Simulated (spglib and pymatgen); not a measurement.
Space group R-3m, hexagonal axes (No. 166); a = 4.2220 Å, b = 4.2220 Å, c = 22.0388 Å, α = 90.00°, β = 90.00°, γ = 120.00°

```tsv
atom	site	symmetry	x	y	z
K	3b	-3m	0.0000	0.0000	0.5000
Pr	3a	-3m	0.0000	0.0000	0.0000
S	6c	3m	0.0000	0.0000	0.2630
```

Task: Generate every atomic position in the conventional cell.

Result: 12 atoms, in fractional coordinates:

```tsv
atom	x	y	z
K	0.0000	0.0000	0.5000
K	0.3333	0.6667	0.1667
K	0.6667	0.3333	0.8333
Pr	0.0000	0.0000	0.0000
Pr	0.3333	0.6667	0.6667
Pr	0.6667	0.3333	0.3333
S	0.0000	0.0000	0.2630
S	0.0000	0.0000	0.7370
S	0.3333	0.6667	0.4037
S	0.3333	0.6667	0.9297
S	0.6667	0.3333	0.0703
S	0.6667	0.3333	0.5963
```

Coordinates from mp-15782 of the Materials Project (computed, not measured). (spglib and pymatgen; tolerance 0.01 Å.)
